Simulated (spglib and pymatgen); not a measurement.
```cif
data_Al6F24Na2Rb4
_chemical_formula_sum 'Rb4 Na2 Al6 F24'
_space_group_name_H-M_alt 'P21/m'
_space_group_IT_number 11
_space_group_name_Hall '-P 2yb'
_cell_length_a 7.20737
_cell_length_b 7.10707
_cell_length_c 10.02867
_cell_angle_alpha 90.000
_cell_angle_beta 91.043
_cell_angle_gamma 90.000
loop_
_atom_site_label
_atom_site_type_symbol
_atom_site_symmetry_multiplicity
_atom_site_Wyckoff_symbol
_atom_site_fract_x
_atom_site_fract_y
_atom_site_fract_z
_atom_site_occupancy
Rb1 Rb 2 e 0.99580 0.25000 0.11650 1
Rb2 Rb 2 e 0.48020 0.25000 0.36180 1
Na1 Na 2 e 0.21850 0.75000 0.24480 1
Al1 Al 2 c 0.00000 0.00000 0.50000 1
Al2 Al 2 b 0.50000 0.00000 0.00000 1
Al3 Al 2 e 0.28870 0.25000 0.72900 1
F1 F 2 e 0.07680 0.75000 0.51040 1
F2 F 2 e 0.50010 0.25000 0.63910 1
F3 F 2 e 0.49310 0.25000 0.05640 1
F4 F 2 e 0.08490 0.25000 0.82290 1
F5 F 4 f 0.14490 0.03130 0.36070 1
F6 F 4 f 0.19790 0.06340 0.61470 1
F7 F 4 f 0.27800 0.53630 0.06950 1
F8 F 4 f 0.38840 0.05980 0.83680 1
```

Question: Do the factor-group analysis of the Γ-point phonons.

Answer: Point group 2/m, 36 atoms in the primitive cell, 108 modes. Γ = 28Ag + 20Bg + 26Au + 34Bu. Acoustic: Au + 2Bu. IR active: 25Au + 32Bu. Raman active: 28Ag + 20Bg. Silent: none. (Labels as in phonopy's character tables, standard setting.)

Question: State what symmetry allows for the dielectric, piezoelectric and elastic tensors.

Answer: 
- Point group: 2/m
- Centre of inversion: yes
- Chiral (Sohncke) group: no
- Spontaneous polarisation: forbidden
- Dielectric tensor: 4 independent; non-zero ε11, ε22, ε33, ε13
- Piezoelectric tensor: all zero
- Elastic tensor: 13 independent; non-zero C11, C12, C13, C15, C22, C23, C25, C33, C35, C44, C46, C55, C66

(Cartesian frame: b along y, a along x; Voigt indices.)

Structure: Materials Project mp-542451, relaxed with DFT. Worked out with spglib and pymatgen to 0.01 Å.
